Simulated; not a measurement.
Input file for the program: R-CCSD(T)/cc-pVDZ on CH6AsBO (SMILES COB[AsH2]), a point of a torsion scan. The run froze 17 orbitals, filled d shells among them.

Input for the program:
```yaml
crystal:
  periodic: [false, false, false]
  atoms:
    - {symbol: C, position_ang: [-1.14236469, -0.04703733, -0.81556322]}
    - {symbol: O, position_ang: [-0.49989192, -0.74757019, 0.21899727]}
    - {symbol: B, position_ang: [0.12573128, -1.90630742, 0.08721593]}
    - {symbol: As, position_ang: [0.32493538, -2.98816647, -1.63606868]}
    - {symbol: H, position_ang: [-1.68455840, -0.72798192, -1.48277176]}
    - {symbol: H, position_ang: [-0.40520624, 0.50865627, -1.40246463]}
    - {symbol: H, position_ang: [-1.84511881, 0.65605566, -0.36566096]}
    - {symbol: H, position_ang: [0.62971324, -2.27553198, 1.08701809]}
    - {symbol: H, position_ang: [0.21811787, -4.30341551, -0.92479330]}
    - {symbol: H, position_ang: [-1.16049625, -3.02765515, -1.90555138]}
basis:
  gaussian:
    orbitals: cc-pVDZ
magnetization: {spin_polarized: false}
correlation: {method: ccsd_t, electrons: outside_noble_gas}
scf: {lower_state_search: off}
```

Predict the final total energy.

-2375.6995 hartree (reference determinant -2375.1055, T1 diagnostic 0.015).

How many basis functions does it have, and what does it roughly cost on one machine?

99 functions; around 6 core-seconds (rough).
